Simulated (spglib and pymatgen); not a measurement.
## Bi₄Se₃: one structure

A powder of Bi$_{4}$Se$_{3}$ is trigonal.

Simulated powder pattern, Cu Kα, λ = 1.54184 Å (kinematic, ideal powder, no thermal factors, no anomalous dispersion; the 18 strongest lines at most, above 1 %, up to 2θ = 90°):

| 2θ (°) | I/Imax (%) |
|---|---|
| 12.75 | 5.3 |
| 19.18 | 15 |
| 24.36 | 14 |
| 26.29 | 5.1 |
| 28.34 | 100 |
| 38.79 | 36 |
| 42.18 | 38 |
| 42.41 | 9.8 |
| 45.75 | 5.5 |
| 46.72 | 9.8 |
| 51.60 | 20 |
| 56.55 | 5.2 |
| 58.64 | 11 |
| 63.97 | 12 |
| 68.76 | 17 |
| 74.84 | 11 |
| 76.02 | 5.1 |
| 77.10 | 6.7 |

**Question.** Assign Miller indices and find the cell.

**Answer.** Centring R, a = 4.2852 Å, b = 4.2852 Å, c = 41.6505 Å, α = 90.00°, β = 90.00°, γ = 120.00°. Lines: 12.75° (0006), 19.18° (0009), 24.36° (0 1 -1 2), 26.29° (0 1 -1 5), 28.34° (1 0 -1 7), 38.79° (0 1 -1 14), 42.18° (1 1 -2 0), 42.41° (1 0 -1 16), 45.75° (0 0 0 21), 46.72° (1 1 -2 9), 51.60° (0 2 -2 7), 56.55° (0 1 -1 23), 58.64° (2 0 -2 14), 63.97° (1 1 -2 21), 68.76° (2 1 -3 7), 74.84° (1 2 -3 14), 76.02° (1 1 -2 27), 77.10° (3 0 -3 0). The structure behind the pattern has space group R-3m, hexagonal axes (No. 166); the lines alone need not fix it.

Structure: Materials Project mp-27607, relaxed with DFT. Worked out with spglib and pymatgen to 0.01 Å.
